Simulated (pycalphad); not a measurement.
## Phase fractions of Ta-76.9Al (at.%)

Computed with pycalphad from the COST 507 light-alloy database (1999), at 1 atm. The database dates from 1999; later assessments differ in places, in temperatures and in the compounds included. Amounts are mole fractions of atoms.

```json
[
 {"T (°C)": "1677", "liquid": "1.000", "AL3M_D022": "-", "fcc": "-"},
 {"T (°C)": "1577", "liquid": "0.176", "AL3M_D022": "0.824", "fcc": "-"},
 {"T (°C)": "1477", "liquid": "0.106", "AL3M_D022": "0.894", "fcc": "-"},
 {"T (°C)": "1377", "liquid": "0.089", "AL3M_D022": "0.911", "fcc": "-"},
 {"T (°C)": "1277", "liquid": "0.083", "AL3M_D022": "0.917", "fcc": "-"},
 {"T (°C)": "1177", "liquid": "0.079", "AL3M_D022": "0.921", "fcc": "-"},
 {"T (°C)": "1077", "liquid": "0.078", "AL3M_D022": "0.922", "fcc": "-"},
 {"T (°C)": "977", "liquid": "0.077", "AL3M_D022": "0.923", "fcc": "-"},
 {"T (°C)": "877", "liquid": "0.076", "AL3M_D022": "0.924", "fcc": "-"},
 {"T (°C)": "777", "liquid": "0.076", "AL3M_D022": "0.924", "fcc": "-"},
 {"T (°C)": "677", "liquid": "0.076", "AL3M_D022": "0.924", "fcc": "-"},
 {"T (°C)": "577", "liquid": "-", "AL3M_D022": "0.924", "fcc": "0.076"},
 {"T (°C)": "477", "liquid": "-", "AL3M_D022": "0.924", "fcc": "0.076"},
 {"T (°C)": "377", "liquid": "-", "AL3M_D022": "0.924", "fcc": "0.076"},
 {"T (°C)": "277", "liquid": "-", "AL3M_D022": "0.924", "fcc": "0.076"}
]
```

Database names, with the compositions (at.%) that they take in these runs: AL3M_D022: Al 75 Ta 25.
